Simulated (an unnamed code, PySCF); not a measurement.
Ways to break one bond of F[Si](F)(F)Cl [chloro(trifluoro)silane]:

A. F[Si](F)(F)Cl [chloro(trifluoro)silane] → F[Si](F)Cl + F atom
B. F[Si](F)(F)Cl -> F[Si](F)F + Cl atom

Quantity: bond dissociation energy (enthalpy at 298 K, with B3LYP-D3(BJ) rigid-rotor harmonic-oscillator terms), kcal/mol. Each molecule is optimised on its own at B3LYP-D3(BJ)/def2-TZVP (unnamed code). Frequencies are from the unnamed code or PySCF. Cores are frozen in the correlated levels unless marked. Open shells are spin-unrestricted. No spin-orbit coupling. Non-relativistic unless marked X2C. CBS(X,Y): correlation extrapolated as X^-3; Hartree-Fock from the larger set. The bracket is a focal-point correction in the basis named.

```csv
,BLYP-D3(BJ)/def2-TZVPD (unnamed code + dftd3),r2SCAN/def2-TZVPD (unnamed code),X2C-CCSD(T)/cc-pVTZ-DK (unnamed code),"RI-MP2/CBS(cc-pV(T+d)Z,cc-pV(Q+d)Z)+[CCSD(T)-MP2]/cc-pV(T+d)Z (unnamed code)"
A,153.7,156.5,156.5,___
B,109.4,115.5,113.6,___
```

Task: What belongs in the gaps?

Result: 
- A, RI-MP2/CBS(cc-pV(T+d)Z,cc-pV(Q+d)Z)+[CCSD(T)-MP2]/cc-pV(T+d)Z (unnamed code): 164.1
- B, RI-MP2/CBS(cc-pV(T+d)Z,cc-pV(Q+d)Z)+[CCSD(T)-MP2]/cc-pV(T+d)Z (unnamed code): 119.9
